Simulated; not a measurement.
# La in place of Hf at several sites of glassy Ba4.1Hf30.6O65.3 (121 atoms), part 2 of 2

Aim: make La in place of Hf at several sites of glassy Ba4.1Hf30.6O65.3 (121 atoms), relax each, and compare their energies.

Kohn-Sham DFT, PBE, PAW (set soft_1), plane waves.

The cell: 5 Ba, 37 Hf and 79 O. The quench rate of 20 K/ps is many orders above laboratory rates. The network of bonds at the start is that of the classical potential that made the cell. The Brillouin zone is sampled at Γ only, in a cell whose shortest periodic width is 12 Å. No spin–orbit coupling is included.

So far. Step 2 (Single point at the start): The r.m.s. force at the start is 0.65 eV/Å. Step 3 (Relaxation): The relaxation converged after 16 steps, 6.27 eV below its start, with a largest force component of 0.016 eV/Å.

### 5. La on a site of Hf, site Hf22

The site has 5 bonded neighbours (O5) at 2.03 Å on average, by cutoffs that count no bonds between two metal atoms or like ions. The change is made in the relaxed cell and the atoms are relaxed again, with spin allowed.

Contents of input.yaml:

```yaml
crystal:
  lattice:
    - [11.84387, 0.0, 0.0]
    - [0.0, 11.84387, 0.0]
    - [0.0, 0.0, 11.84387]
  atoms:
    [... atom lines 1 to 18 left out ...]
    - { symbol: Hf, position: [0.76778, 0.09428, 0.1257] }
    - { symbol: Hf, position: [0.88382, 0.57086, 0.86696] }
    - { symbol: Hf, position: [0.32178, 0.7398, 0.58174] }
    - { symbol: La, position: [0.37186, 0.76622, 0.89481], spin: 0.6 }
    - { symbol: Hf, position: [0.05384, 0.28061, 0.76447] }
    - { symbol: Hf, position: [0.8625, 0.28837, 0.28153] }
    - { symbol: Hf, position: [0.55413, 0.74521, 0.2232] }
    [... atom lines 26 to 121 left out ...]
magnetization:
  spin_polarized: true
kpoints:
  mp_grid: { grid: [1, 1, 1] }
hamiltonian:
  xc: pbe
  pseudopotentials: { kind: paw, paw: { folder: soft_1 } }
scf:
  occupations: { method: fermi_dirac, width: 0.025 }
  lower_state_search: "off"
output:
  forces: true
  eigenvalues: true
relax:
  f_tol: 0.05
  max_steps: 90
```

On the command line:

```console
$ dft run input.yaml --threads 4 --pin off --max-ram 15872MiB --backend cpu --events-out ev --progress --plain --runs-dir out
```

Numbers of over 12 decimals in the logs are rounded to 6 here.

The program printed:

```text
[...]
Crystal: 121 atoms, lattice volume = 1661.426 Å³
Basis set: ecut = 420 eV, 32423 PW (Γ), exchange–correlation on 160×160×160 points (8 copies of the dense FFT grid, shifted against one another)
Bands: 885, of which v1, the nominal top of the filled ones, is band 736 counted from 1 (735 counted from 0)
Symmetry: 1 space group operations
[...]
k-points: 1
[...]
Starting moments: Σ|m| = 3.6 μB on 6 of 121 sites
[...]
SCF iter   1: F=—  HF=-647055.357919 eV  |F-HF|=—  |Δ(HF+E_count)|=         —  Δρ=4.39e-2 (↑4.24e-2 ↓4.39e-2)  dr2=1.28e2  dr2_m=1.25e0  M=0.064 μB ∫|m|=0.814 μB  β_m=0.30  ethr=3.10e-3  ⟨swp⟩=7.0  Hψ=6375  notcnv=0  defer=54
[...]
spin=Collinear: Resta preconditioning applied to the charge; magnetization (m = ρ↑ − ρ↓) channel mixes plain (no charge-response kernel on spin).
SCF iter   2: F=—  HF=-647034.383802 eV  |F-HF|=—  |Δ(HF+E_count)|=    2.10e1  Δρ=2.70e-2 (↑2.68e-2 ↓2.70e-2)  dr2=4.80e1  dr2_m=4.06e-1  M=0.960 μB ∫|m|=1.275 μB  β_m=0.30  ethr=3.10e-3  ⟨swp⟩=2.0  Hψ=2989  notcnv=0  defer=279
SCF iter   3: F=—  HF=-647023.739387 eV  |F-HF|=—  |Δ(HF+E_count)|=    1.06e1  Δρ=1.33e-2 (↑1.28e-2 ↓1.33e-2)  dr2=1.24e1  dr2_m=1.93e-1  M=0.999 μB ∫|m|=1.232 μB  β_m=0.30  ethr=3.10e-3  ⟨swp⟩=2.0  Hψ=3066  notcnv=0  defer=284
[...]
SCF iter   7: F=—  HF=-647021.662265 eV  |F-HF|=—  |Δ(HF+E_count)|=   3.81e-2  Δρ=1.42e-3 (↑1.42e-3 ↓1.27e-3)  dr2=3.81e-2  dr2_m=2.01e-2  M=1.000 μB ∫|m|=1.144 μB  β_m=0.30  ethr=1.59e-5  ⟨swp⟩=3.5  Hψ=2689  notcnv=0  defer=287
[...]
spin-set hold released at iteration 7 (site moments contracting): the magnetisation degrees of freedom join the quasi-Newton model from the next iteration; the mixer history was flushed
SCF iter   8: F=—  HF=-647021.677923 eV  |F-HF|=—  |Δ(HF+E_count)|=   1.57e-2  Δρ=1.02e-3 (↑1.02e-3 ↓9.68e-4)  dr2=1.95e-2  dr2_m=1.16e-2  M=1.000 μB ∫|m|=1.135 μB  β_m=0.65  ethr=2.59e-6  ⟨swp⟩=2.0  Hψ=3195  notcnv=0  defer=287
SCF iter   9: F=—  HF=-647021.713224 eV  |F-HF|=—  |Δ(HF+E_count)|=   3.53e-2  Δρ=5.49e-4 (↑2.88e-4 ↓5.49e-4)  dr2=9.71e-3  dr2_m=1.02e-3  M=1.000 μB ∫|m|=1.113 μB  β_m=0.70  ethr=1.33e-6  ⟨swp⟩=2.0  Hψ=2966  notcnv=0  defer=287
[...]
SCF iter  13: F=—  HF=-647021.715308 eV  |F-HF|=—  |Δ(HF+E_count)|=   2.41e-4  Δρ=3.48e-5 (↑3.20e-5 ↓3.48e-5)  dr2=8.02e-5  dr2_m=2.75e-7  M=1.000 μB ∫|m|=1.106 μB  β_m=0.73  ethr=1.94e-8  ⟨swp⟩=2.0  Hψ=2955  notcnv=0  defer=287
SCF iter  14: F=-647021.715336 eV  HF=-647021.715338 eV  |F-HF|=2.10e-6  |Δ(HF+E_count)|=   3.01e-5  Δρ=1.24e-5 (↑1.24e-5 ↓1.19e-5)  dr2=1.05e-5  dr2_m=9.75e-8  M=1.000 μB ∫|m|=1.106 μB  ethr=4.25e-9  ⟨swp⟩=13.0  Hψ=9233  notcnv=0
SCF 1 converged in 14 iterations: F = -647021.715336 eV  dr2 = 1.05e-5
[...]
relax step   1: F+E_penalty+E_count = -647021.71533635 eV  Δ(F+E_penalty+E_count) = +0.000e0 eV  max|allowed force component| = 5.752e0 eV/Å  Δτ_max = 0.0000 Å  (14 SCF iters, dr2 threshold 6.25e-5 eV, accepted)
[... from here on, the SCF cycles and remarks between the steps are left out ...]
relax step   2: F+E_penalty+E_count = -647024.14494013 eV  Δ(F+E_penalty+E_count) = -2.430e0 eV  max|allowed force component| = 1.087e0 eV/Å  Δτ_max = 0.1938 Å  (12 SCF iters, dr2 threshold 1.00e-4 eV, accepted)
relax step   3: F+E_penalty+E_count = -647024.55492851 eV  Δ(F+E_penalty+E_count) = -4.100e-1 eV  max|allowed force component| = 6.322e-1 eV/Å  Δτ_max = 0.1840 Å  (16 SCF iters, dr2 threshold 7.39e-5 eV, accepted)
relax step   4: F+E_penalty+E_count = -647024.74376512 eV  Δ(F+E_penalty+E_count) = -1.888e-1 eV  max|allowed force component| = 4.897e-1 eV/Å  Δτ_max = 0.1412 Å  (11 SCF iters, dr2 threshold 2.50e-5 eV, accepted)
relax step   5: F+E_penalty+E_count = -647024.25299710 eV  Δ(F+E_penalty+E_count) = +4.908e-1 eV  max|allowed force component| = 1.110e0 eV/Å  Δτ_max = 0.2000 Å  (8 SCF iters, dr2 threshold 8.11e-5 eV, rejected (line search))
relax step   6: F+E_penalty+E_count = -647024.91439141 eV  Δ(F+E_penalty+E_count) = -1.706e-1 eV  max|allowed force component| = 2.603e-1 eV/Å  Δτ_max = 0.0805 Å  (18 SCF iters, accepted)
relax step   7: F+E_penalty+E_count = -647024.83493792 eV  Δ(F+E_penalty+E_count) = +7.945e-2 eV  max|allowed force component| = 7.152e-1 eV/Å  Δτ_max = 0.1000 Å  (8 SCF iters, dr2 threshold 1.91e-5 eV, rejected (line search))
relax step   8: F+E_penalty+E_count = -647024.96206768 eV  Δ(F+E_penalty+E_count) = -4.768e-2 eV  max|allowed force component| = 8.473e-2 eV/Å  Δτ_max = 0.0449 Å  (11 SCF iters, accepted)
relax step   9: F+E_penalty+E_count = -647024.96629114 eV  Δ(F+E_penalty+E_count) = -4.223e-3 eV  max|allowed force component| = 9.951e-2 eV/Å  Δτ_max = 0.0500 Å  (9 SCF iters, accepted)
relax step  10: F+E_penalty+E_count = -647024.96879615 eV  Δ(F+E_penalty+E_count) = -2.505e-3 eV  max|allowed force component| = 4.661e-2 eV/Å  Δτ_max = 0.0057 Å  (8 SCF iters, accepted)
SCF converged after 8 iterations
Magnetization: 1.0000 μB (736.0000 up, 735.0000 down)
Absolute magnetization: 1.1367 μB (∫|ρ↑−ρ↓|, with the PAW one-centre terms)
[...]
Per-site moments (μB) at R_I (Å): [(0.00019256, 1.082341), (4.023354495761371e-6, 1.048214), (8.373460263236951e-5, 1.027402), (6.235739730674252e-5, 1.055073), (0.000111884, 1.051575), [...]
Free energy (F): -647024.968796 eV
[...]
Internal energy: -647024.968792 eV  (E = F + TS)
E sigma→0 (E₀):  -647024.968794 eV
Entropy (-TS):   -0.000004 eV (-0.000 meV/atom)
Fermi energy:    10.860117 eV
[...]
Σ components = -647024.968796   (vs F -647024.968796, Δ=0.00e0)
--- Forces (eV/Å), atoms counted from 1 ---
  atom   1  Ba     0.00833386    -0.00099254    -0.00021432
  atom   2  Ba     0.00140437    -0.00708688    -0.00395587
  atom   3  Ba     0.00932431    -0.00392068    -0.00415685
  atom   4  Ba    -0.00032095     0.00272213    -0.00213851
[...]
atom 121  O      0.00531949    -0.00552309     0.00269807
  max |Σ_I F_I| component: 6.30e-5 eV/Å
--- Band table (eV) ---
[...]
--- Relaxed structure (10 steps of the walk, 8 accepted, 0 SCFs on fresh bases) ---
  F+E_penalty+E_count = -647024.96879615 eV   max|allowed force component| = 4.661e-2 eV/Å
  atoms:
    - { symbol: Ba, position: [0.842847, 0.822184, 0.663939] }
    - { symbol: Ba, position: [0.131443, 0.119382, 0.273063] }
    - { symbol: Ba, position: [0.196461, 0.526354, 0.910363] }
    - { symbol: Ba, position: [0.984462, 0.820707, 0.068354] }
[...]
- { symbol: O, position: [0.905815, 0.118356, 0.244271] }
```

Run time: 27 min. Hardware: 4 threads of Arm Neoverse V2, shared host; peak memory 6.4 GiB; 1.8 h of CPU time.

The relaxation converged after 10 steps, 3.25 eV below its start, with a largest force component of 0.047 eV/Å.

The surroundings of the La atom, after relaxation, nearest first, numbered as they follow in the input and with coordinates relative to it.

| atom | x | y | z | distance (Å) | bonds | moment (μB) |
| --- | --- | --- | --- | --- | --- | --- |
| La22 | 0.00 | 0.00 | 0.00 | 0.00 | 6 | 0.00 |
| O105 | -0.44 | 1.34 | 1.69 | 2.20 | 3 | 0.00 |
| O115 | 0.12 | -2.18 | 0.62 | 2.27 | 3 | 0.03 |
| O52 | -0.96 | 0.40 | -2.03 | 2.29 | 4 | 0.00 |
| O78 | 2.09 | -0.53 | -0.80 | 2.30 | 3 | 0.00 |
| O44 | -2.36 | -0.43 | 0.25 | 2.41 | 4 | 0.00 |
| O75 | 1.58 | 2.37 | -0.13 | 2.85 | 3 | 0.00 |
| O90 | 2.34 | 0.87 | 2.02 | 3.22 | 3 | 0.00 |
| O104 | -2.25 | 2.36 | -0.64 | 3.32 | 3 | 0.00 |
| Hf9 | -3.03 | 0.56 | -1.27 | 3.33 | 6 | 0.00 |

The column of bonds counts only the pairs O-Hf within 2.82 Å, O-Ba within 3.29 Å, O-La within 3.19 Å; other neighbours, such as metal atoms beside each other in a compound, aren't counted, and periodic images can show an atom twice.

The largest move is 0.34 Å, by O105.

### 6. La on a site of Hf, site Hf20

The site has 7 bonded neighbours (O7) at 2.23 Å on average. 

Input and log are left out; they have the form of those shown for this kind of step.

Elapsed: 25 min, on 4 threads of Arm Neoverse V2, shared host; peak memory 6.4 GiB; 1.7 h of CPU time.

The relaxation converged after 10 steps, 3.21 eV below its start, with a largest force component of 0.043 eV/Å.

The surroundings of the La atom, after relaxation, nearest first, numbered as they follow in the input and with coordinates relative to it.

| atom | x | y | z | distance (Å) | bonds | moment (μB) |
| --- | --- | --- | --- | --- | --- | --- |
| La20 | 0.00 | 0.00 | 0.00 | 0.00 | 7 | 0.00 |
| O63 | -1.25 | -1.16 | 1.60 | 2.34 | 3 | 0.00 |
| O87 | -0.10 | -0.43 | -2.31 | 2.35 | 3 | 0.00 |
| O57 | -1.87 | 1.29 | -0.88 | 2.44 | 4 | 0.00 |
| O113 | 1.55 | 0.00 | 1.90 | 2.45 | 4 | 0.00 |
| O107 | 1.66 | 1.28 | -1.48 | 2.56 | 4 | 0.00 |
| O60 | -1.14 | 1.61 | 1.68 | 2.59 | 4 | 0.00 |
| O99 | 0.64 | -2.58 | 0.10 | 2.66 | 3 | 0.01 |
| O55 | -1.92 | -2.35 | -1.08 | 3.22 | 3 | 0.49 |
| Hf10 | -1.20 | -3.09 | 0.89 | 3.43 | 6 | 0.00 |
| Hf41 | -1.55 | 0.09 | 3.13 | 3.49 | 6 | 0.00 |
| Hf35 | 1.73 | 0.13 | -3.16 | 3.61 | 5 | 0.00 |

The column of bonds counts only the pairs O-Hf within 2.82 Å, O-Ba within 3.29 Å, O-La within 3.19 Å; other neighbours, such as metal atoms beside each other in a compound, aren't counted, and periodic images can show an atom twice.

The largest move is 0.43 Å, by O107.

### 7. La on a site of Hf, site Hf32

The site has 6 bonded neighbours (O6) at 2.13 Å on average. 

input.yaml, the sections that differ from step 5:

```yaml
crystal:
  lattice:
    - [11.84387, 0.0, 0.0]
    - [0.0, 11.84387, 0.0]
    - [0.0, 0.0, 11.84387]
  atoms:
    [... atom lines 1 to 28 left out ...]
    - { symbol: Hf, position: [0.85902, 0.98137, 0.35146] }
    - { symbol: Hf, position: [0.80619, 0.3969, 0.60736] }
    - { symbol: Hf, position: [0.95701, 0.12947, 0.56125] }
    - { symbol: La, position: [0.17937, 0.09432, 0.96215], spin: 0.6 }
    - { symbol: Hf, position: [0.64291, 0.48949, 0.39357] }
    - { symbol: Hf, position: [0.65725, 0.19553, 0.4425] }
    - { symbol: Hf, position: [0.03075, 0.58337, 0.61603] }
    [... atom lines 36 to 121 left out ...]
# magnetization, kpoints, hamiltonian, scf, output, relax: as in step 5
```

The program printed:

```text
[...]
Crystal: 121 atoms, lattice volume = 1661.426 Å³
Basis set: ecut = 420 eV, 32423 PW (Γ), exchange–correlation on 160×160×160 points (8 copies of the dense FFT grid, shifted against one another)
Bands: 886, of which v1, the nominal top of the filled ones, is band 736 counted from 1 (735 counted from 0)
Symmetry: 1 space group operations
[...]
k-points: 1
[...]
Starting moments: Σ|m| = 4.2 μB on 7 of 121 sites
[...]
SCF iter   1: F=—  HF=-647056.257333 eV  |F-HF|=—  |Δ(HF+E_count)|=         —  Δρ=4.36e-2 (↑4.27e-2 ↓4.36e-2)  dr2=1.29e2  dr2_m=1.45e0  M=0.024 μB ∫|m|=1.003 μB  β_m=0.30  ethr=3.10e-3  ⟨swp⟩=7.0  Hψ=6368  notcnv=0  defer=51
[...]
SCF iter   3: F=—  HF=-647024.321397 eV  |F-HF|=—  |Δ(HF+E_count)|=    1.08e1  Δρ=1.33e-2 (↑1.26e-2 ↓1.33e-2)  dr2=1.16e1  dr2_m=3.27e-1  M=1.000 μB ∫|m|=1.365 μB  β_m=0.30  ethr=3.10e-3  ⟨swp⟩=3.0  Hψ=3524  notcnv=0  defer=286
[...]
SCF iter   7: F=—  HF=-647022.462201 eV  |F-HF|=—  |Δ(HF+E_count)|=   1.67e-1  Δρ=2.11e-3 (↑2.11e-3 ↓1.99e-3)  dr2=1.66e-1  dr2_m=2.63e-2  M=0.999 μB ∫|m|=1.159 μB  β_m=0.30  ethr=3.39e-5  ⟨swp⟩=3.0  Hψ=2680  notcnv=0  defer=292
[...]
SCF iter   9: F=—  HF=-647022.478165 eV  |F-HF|=—  |Δ(HF+E_count)|=   6.95e-3  Δρ=1.12e-3 (↑1.12e-3 ↓9.72e-4)  dr2=2.91e-2  dr2_m=1.14e-2  M=0.999 μB ∫|m|=1.140 μB  β_m=0.34  ethr=6.61e-6  ⟨swp⟩=2.0  Hψ=2930  notcnv=0  defer=292
[...]
SCF iter  15: F=-647022.509925 eV  HF=-647022.509946 eV  |F-HF|=2.18e-5  |Δ(HF+E_count)|=   2.50e-5  Δρ=3.29e-5 (↑1.61e-5 ↓3.29e-5)  dr2=3.27e-5  dr2_m=3.32e-6  M=0.995 μB ∫|m|=1.092 μB  β_m=0.66  ethr=4.25e-9  ⟨swp⟩=13.5  Hψ=8954  notcnv=0
SCF iter  16: F=-647022.509946 eV  HF=-647022.509946 eV  |F-HF|=1.84e-7  |Δ(HF+E_count)|=   8.02e-7  Δρ=9.90e-6 (↑4.26e-6 ↓9.90e-6)  dr2=2.78e-6  dr2_m=4.54e-7  M=0.995 μB ∫|m|=1.092 μB  ethr=2.22e-9  ⟨swp⟩=2.0  Hψ=5277  notcnv=0
SCF 1 converged in 16 iterations: F = -647022.509946 eV  dr2 = 2.78e-6
[...]
relax step   1: F+E_penalty+E_count = -647022.50994574 eV  Δ(F+E_penalty+E_count) = +0.000e0 eV  max|allowed force component| = 4.007e0 eV/Å  Δτ_max = 0.0000 Å  (16 SCF iters, dr2 threshold 6.25e-5 eV, accepted)
[... from here on, the SCF cycles and remarks between the steps are left out ...]
relax step   2: F+E_penalty+E_count = -647024.85601642 eV  Δ(F+E_penalty+E_count) = -2.346e0 eV  max|allowed force component| = 1.563e0 eV/Å  Δτ_max = 0.1948 Å  (19 SCF iters, dr2 threshold 1.00e-4 eV, accepted)
relax step   3: F+E_penalty+E_count = -647025.67995987 eV  Δ(F+E_penalty+E_count) = -8.239e-1 eV  max|allowed force component| = 4.498e-1 eV/Å  Δτ_max = 0.1949 Å  (15 SCF iters, dr2 threshold 1.00e-4 eV, accepted)
relax step   4: F+E_penalty+E_count = -647025.82302734 eV  Δ(F+E_penalty+E_count) = -1.431e-1 eV  max|allowed force component| = 3.087e-1 eV/Å  Δτ_max = 0.0895 Å  (13 SCF iters, dr2 threshold 1.68e-5 eV, accepted)
relax step   5: F+E_penalty+E_count = -647025.91666968 eV  Δ(F+E_penalty+E_count) = -9.364e-2 eV  max|allowed force component| = 2.407e-1 eV/Å  Δτ_max = 0.0539 Å  (15 SCF iters, dr2 threshold 7.90e-6 eV, accepted)
relax step   6: F+E_penalty+E_count = -647025.99097054 eV  Δ(F+E_penalty+E_count) = -7.430e-2 eV  max|allowed force component| = 2.497e-1 eV/Å  Δτ_max = 0.0453 Å  (11 SCF iters, dr2 threshold 2.73e-5 eV, accepted)
relax step   7: F+E_penalty+E_count = -647026.02763893 eV  Δ(F+E_penalty+E_count) = -3.667e-2 eV  max|allowed force component| = 3.929e-1 eV/Å  Δτ_max = 0.0654 Å  (9 SCF iters, dr2 threshold 3.79e-5 eV, accepted)
relax step   8: F+E_penalty+E_count = -647026.06237677 eV  Δ(F+E_penalty+E_count) = -3.474e-2 eV  max|allowed force component| = 1.072e-1 eV/Å  Δτ_max = 0.0203 Å  (6 SCF iters, dr2 threshold 1.00e-4 eV, accepted)
relax step   9: F+E_penalty+E_count = -647026.07430021 eV  Δ(F+E_penalty+E_count) = -1.192e-2 eV  max|allowed force component| = 7.886e-2 eV/Å  Δτ_max = 0.0174 Å  (9 SCF iters, accepted)
relax step  10: F+E_penalty+E_count = -647026.07915529 eV  Δ(F+E_penalty+E_count) = -4.855e-3 eV  max|allowed force component| = 8.292e-2 eV/Å  Δτ_max = 0.0186 Å  (9 SCF iters, accepted)
relax step  11: F+E_penalty+E_count = -647026.08135096 eV  Δ(F+E_penalty+E_count) = -2.196e-3 eV  max|allowed force component| = 3.956e-2 eV/Å  Δτ_max = 0.0119 Å  (6 SCF iters, dr2 threshold 3.72e-6 eV, accepted)
relax step  12: F+E_penalty+E_count = -647026.08135147 eV  Δ(F+E_penalty+E_count) = -5.071e-7 eV  max|allowed force component| = 3.970e-2 eV/Å  Δτ_max = 0.0000 Å  (6 SCF iters, accepted)
SCF converged after 6 iterations
Magnetization: 0.9997 μB (735.9998 up, 735.0002 down)
Absolute magnetization: 1.1377 μB (∫|ρ↑−ρ↓|, with the PAW one-centre terms)
[...]
Per-site moments (μB) at R_I (Å): [(0.000230431, 1.081275), (7.22423597553572e-6, 1.043746), (-2.4317369877670556e-5, 1.060261), (8.91499758490493e-5, 1.058181), (0.000109509, 1.018135), [...]
Free energy (F): -647026.081351 eV
[...]
Internal energy: -647026.081201 eV  (E = F + TS)
E sigma→0 (E₀):  -647026.081276 eV
Entropy (-TS):   -0.000151 eV (-0.001 meV/atom)
Fermi energy:    10.814182 eV
[...]
Σ components = -647026.081351   (vs F -647026.081351, Δ=0.00e0)
--- Forces (eV/Å), atoms counted from 1 ---
  atom   1  Ba    -0.00762550     0.00118800    -0.01137513
  atom   2  Ba    -0.00372252    -0.01934647    -0.01409989
  atom   3  Ba    -0.01072000    -0.00818641     0.01384699
  atom   4  Ba     0.00057268     0.00949876     0.00820466
[...]
atom 121  O     -0.00564738     0.00321329     0.00520400
  max |Σ_I F_I| component: 3.90e-5 eV/Å
--- Band table (eV) ---
[...]
--- Relaxed structure (12 steps of the walk, 12 accepted, 0 SCFs on fresh bases) ---
  F+E_penalty+E_count = -647026.08135147 eV   max|allowed force component| = 3.970e-2 eV/Å
  atoms:
    - { symbol: Ba, position: [0.841551, 0.814634, 0.664650] }
    - { symbol: Ba, position: [0.136471, 0.116250, 0.278822] }
    - { symbol: Ba, position: [0.195132, 0.527245, 0.911280] }
    - { symbol: Ba, position: [0.973910, 0.821334, 0.077385] }
[...]
- { symbol: O, position: [0.908595, 0.117180, 0.245161] }
```

Wall time 29 min (4 threads); peak memory 6.4 GiB; 1.9 h of CPU time.

The relaxation converged after 12 steps, 3.57 eV below its start, with a largest force component of 0.040 eV/Å.

### 8. The sites compared

All these cells hold the same atoms, so their energies can be compared with no chemical potential.

| site | neighbours | mean distance (Å) | atoms within 6 Å | energy over the best site (eV) | before relaxation (eV) | gain on relaxing (eV) | moment (μB) |
| --- | --- | --- | --- | --- | --- | --- | --- |
| Hf20 | O7 | 2.23 | 56 | 0.00 | 0.00 | 3.21 | 1.0 |
| Hf32 | O6 | 2.13 | 61 | 0.90 | 1.26 | 3.57 | 1.0 |
| Hf22 | O5 | 2.03 | 65 | 2.02 | 2.06 | 3.25 | 1.0 |

Neighbours are those of the relaxed host within 2.82 Å (O-Hf); other pairs aren't counted.

### 9. Findings

The cheapest site is Hf20 (7 neighbours, O7); the dearest, Hf22 (5 neighbours, O5), costs 2.0 eV more. By coordination the energies over the best site are 2.02 eV with 5 neighbours, 0.90 eV with 6 neighbours and 0.00 eV with 7 neighbours. Relaxation gains 3.2 to 3.6 eV and leaves the best site the same.

Caveats: Defects are neutral and interact with their images. The reference ran with fixed occupations, but 3 of the 3 defect cells with fermi-dirac smearing of 0.025 eV, spin polarised. In a disordered cell the relaxation can also rearrange atoms far from the site. In the spin-polarised runs the search for a state of lower energy was switched off. Only 3 of the 37 Hf sites were tried; unless symmetry makes the others alike to these, a cheaper one may exist. A local or semilocal functional tends to spread out the unpaired spin of such defects.

The DFT runs together took 1.6 h of wall time.

[Logs are printed without paths, hosts, clocks, repeated set-up lines and the standing remarks that a program may print on its own settings, such as how far it seeks lower states.]

[Hosts, paths, dates, database ids (printed as entryN), source tags and the programs' standing remarks are cut or masked in the printed files.]
